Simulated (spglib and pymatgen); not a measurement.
ZnAsHPbO₅ structure problem

An unreduced description of a crystal follows.

```cif
data_H4As4O20Pb4Zn4
_chemical_formula_sum 'As4 H4 O20 Pb4 Zn4'
_space_group_name_H-M_alt 'P 1'
_space_group_IT_number 1
_cell_length_a 12.27953
_cell_length_b 9.47579
_cell_length_c 9.97078
_cell_angle_alpha 90.000
_cell_angle_beta 119.880
_cell_angle_gamma 39.496
loop_
_space_group_symop_operation_xyz
  'x, y, z'
loop_
_atom_site_label
_atom_site_type_symbol
_atom_site_fract_x
_atom_site_fract_y
_atom_site_fract_z
_atom_site_occupancy
As1 As 0.18476 0.91370 0.79681 1
As2 As 0.43076 0.29730 0.29681 1
As3 As 0.65696 0.57110 0.76901 1
As4 As 0.90296 0.69550 0.26901 1
H1 H 0.28626 0.11650 0.27101 1
H2 H 0.27766 0.14610 0.77101 1
H3 H 0.80146 0.10130 0.79481 1
H4 H 0.81006 0.11370 0.29481 1
O1 O 0.23296 0.60660 0.27561 1
O2 O 0.65096 0.18570 0.34421 1
O3 O 0.05936 0.93050 0.84421 1
O4 O 0.85476 0.48480 0.79021 1
O5 O 0.66596 0.04170 0.04361 1
O6 O 0.40386 0.94730 0.27841 1
O7 O 0.68386 0.16730 0.78741 1
O8 O 0.64456 0.97430 0.52221 1
O9 O 0.43676 0.89990 0.72161 1
O10 O 0.87866 0.25660 0.01041 1
O11 O 0.91286 0.06250 0.28741 1
O12 O 0.44316 0.67570 0.54361 1
O13 O 0.92366 0.26760 0.55541 1
O14 O 0.02836 0.46150 0.22161 1
O15 O 0.34016 0.64680 0.77561 1
O16 O 0.20906 0.42620 0.05541 1
O17 O 0.17486 0.30050 0.77841 1
O18 O 0.42176 0.78590 0.02221 1
O19 O 0.16406 0.52720 0.51041 1
O20 O 0.74756 0.73940 0.29021 1
Pb1 Pb 0.39156 0.69310 0.24931 1
Pb2 Pb 0.69616 0.88850 0.81651 1
Pb3 Pb 0.95876 0.28310 0.31651 1
Pb4 Pb 0.12896 0.61290 0.74931 1
Zn1 Zn 0.33326 0.09250 0.05201 1
Zn2 Zn 0.29506 0.60570 0.51381 1
Zn3 Zn 0.75446 0.17130 0.01381 1
Zn4 Zn 0.79266 0.60810 0.55201 1
```

**Question.** What is the symmetry of this crystal? Give space group, standard cell and sites.

**Answer.** Orthorhombic, point group 222, Pearson symbol oP36; the primitive cell holds 36 atoms. Sites, in one of the equivalent choices of origin:

Space group P2₁2₁2₁ (No. 19); a = 6.1984 Å, b = 7.8100 Å, c = 9.4758 Å, α = β = γ = 90.00°

```csv
atom,site,symmetry,x,y,z
Zn,4a,1,0.2309,0.2297,0.5125
H,4a,1,0.0119,0.4957,0.4895
As,4a,1,0.4861,0.1230,0.1852
Pb,4a,1,0.0336,0.3687,0.1714
O,4a,1,0.4927,0.4464,0.4263
O,4a,1,0.4387,0.2958,0.0766
O,4a,1,0.2725,0.6427,0.2220
O,4a,1,0.2607,0.1114,0.2944
O,4a,1,0.0045,0.3855,0.4379
```

Coordinates from mp-510279 of the Materials Project (computed, not measured). Worked out with spglib and pymatgen to 0.01 Å.
